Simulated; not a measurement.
## Habitual settings against a tight run: MgCo₃C (Pm-3m, 5 atoms in the cell)

Self-consistent single point.

```xyz
5
Lattice="3.8324 0.0000 0.0000 0.0000 3.8324 0.0000 0.0000 0.0000 3.8324" Properties=species:S:1:pos:R:3 pbc="T T T"
Mg     0.0000     0.0000     0.0000
Co     0.0000     1.9162     1.9162
Co     1.9162     0.0000     1.9162
Co     1.9162     1.9162     0.0000
C      1.9162     1.9162     1.9162
```
Moments meant for the start (each program seeds them in its own way; μB, in the order of the atoms Mg Co Co Co C): 0.0 3.0 3.0 3.0 0.0.

Method of the run: PBEsol, default PAW files made with PBE (plane waves).

Base settings: basis.ecutwfc = 420 eV; kpoints.mp_grid.grid = 11 11 11; hamiltonian.xc = pbesol; hamiltonian.pseudopotentials = {kind: paw} (the program's default PAW files); magnetization.spin_polarized = true; scf.occupations.method = cold; scf.occupations.width = 0.2 eV.

Tight run (finer mesh or higher cutoff; not a proven limit): basis.ecutwfc: 420 eV → 590 eV; kpoints.mp_grid.grid: 11 11 11 → 15 15 15; scf.convergence.dr2_threshold: default (1e-07 eV) → 1e-09 eV. It gave Fermi level (on the code's own zero) 14.02 eV; pressure -15.07 GPa; size of the cell's spin moment 1.21 μB.

Quick runs, as changes from the base:
- A: the base itself
- B: basis.ecutwfc: 420 eV → 335 eV; kpoints.mp_grid.grid: 11 11 11 → 2 2 2; scf.occupations.method: cold → gaussian; scf.occupations.width: 0.2 eV → 0.136 eV; kpoints.mp_grid.shift: default → 0.5 0.5 0.5
- C: basis.ecutwfc: 420 eV → 335 eV; kpoints.mp_grid.grid: 11 11 11 → 6 6 6; hamiltonian.xc: pbesol → lda [LDA (PW92)]
- D: basis.ecutwfc: 420 eV → 250 eV; kpoints.mp_grid.grid: 11 11 11 → 6 6 6
- E: basis.ecutwfc: 420 eV → 295 eV; kpoints.mp_grid.grid: 11 11 11 → 8 8 8; hamiltonian.xc: pbesol → lda [LDA (PW92)]

Energies are extrapolated to zero smearing width, which holds to low order in the width alone.

Dashes: energy of C, E, another energy zero.

† marks runs with another functional, U, potentials or spin treatment: their distance from the tight run is not a convergence error alone.

The count of work is k-points × plane waves × bands × iterations; it is no time. 

Pressures in the table are the program's without its Pulay estimate, at a fixed set of plane waves; the tight run's value above holds the estimate.

The starting cell comes from a database of computed structures (which also holds hypothetical and non-ambient phases and stackings), without a prior relaxation at this level. Its lattice was rescaled by a random factor within 2.5 % of one. The moments shrank to a small part of their start, a low-spin state that need not be the lowest. In the base run, with a pressure of about -15 GPa the cell is away from its equilibrium volume at this level.

| run | energy less tight (meV/atom) | pressure less tight (GPa) | size of the net moment less tight (μB/atom) | count of work / tight |
|---|---|---|---|---|
| A | 2.3 | -0.18 | 0.00 | 0.28 |
| B | -53.3 | -13.94 | -0.04 | 0.0022 |
| C† | – | -19.28 | -0.02 | 0.065 |
| D | 2470.2 | -205.32 | -0.08 | 0.057 |
| E† | – | -60.58 | -0.01 | 0.098 |

Among the runs at the tight run's level, the energy misses run from 2.3 to 2470.2 meV/atom.

Left out of this page: 1 run of the series outside the window shown, repeating another row's setting, or not comparable.

Keys are those of the program.
